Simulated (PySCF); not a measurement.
Gas-phase reaction: 3 GaH + 5 CH₃CHF₂ ⇌ 3 GaH(CH₃)₂ + 2 C₂HF₅

Method: PySCF energies plus ideal-gas RRHO corrections (1 bar). † marks an energy on the PBE0/def2-TZVP geometry and frequencies; other levels use their own. MP2 freezes the core. 6-31G* has spherical d functions here. All species are closed-shell singlets. B3LYP is the form with VWN-RPA correlation. Ga: all electrons, no relativistic terms. Methyl groups turn as free rotors in GaH(CH₃)₂. GaH, GaH(CH₃)₂: computed as isolated molecules; such fragments, hydroxides, amides, oligomers or adducts are transient or little studied in the gas. MP2 isn't extrapolated to the basis-set limit; its ΔH°(298 K) is -314.7 kJ in def2-SVP and -348.4 kJ in def2-TZVPP. The harmonic model lacks anharmonicity and excited electronic states, which grow with temperature; levels with a mode under 35 cm⁻¹ are left out. Internal rotation in CH₃CHF₂, C₂HF₅ is treated as a harmonic vibration of one conformer, which makes the entropy rough.

ΔH° and ΔS° at 298 K: B3LYP/6-31G* -164 kJ, -374 J/K; B3LYP/def2-TZVP† -157 kJ, -380 J/K; HF/6-31G* -167 kJ, -385 J/K; MP2/def2-SVP† -315 kJ, -380 J/K; PBE/def2-TZVP† -231 kJ, -380 J/K; PBE0/def2-QZVP† -253 kJ, -380 J/K.

Question: With the heat capacities included, give log10 K (1 bar) at 500, 800, 1200, 1400, 2500 K from B3LYP/6-31G*, B3LYP/def2-TZVP†, HF/6-31G*, MP2/def2-SVP†, PBE/def2-TZVP†, PBE0/def2-QZVP†.

Answer: 
```
T (K)  B3LYP/6-31G*  B3LYP/def2-TZVP†  HF/6-31G*  MP2/def2-SVP†  PBE/def2-TZVP†  PBE0/def2-QZVP†
-----  ------------  ----------------  ---------  -------------  --------------  ---------------
500            -2.2              -3.2       -2.5           13.2             4.4              6.8
800            -8.2              -8.9       -8.6            1.3            -4.1             -2.7
1200          -11.3             -11.9      -11.7           -5.1            -8.7             -7.7
1400          -12.1             -12.7      -12.6           -6.8           -10.0             -9.1
2500          -14.2             -14.7      -14.7          -11.4           -13.1            -12.7
```
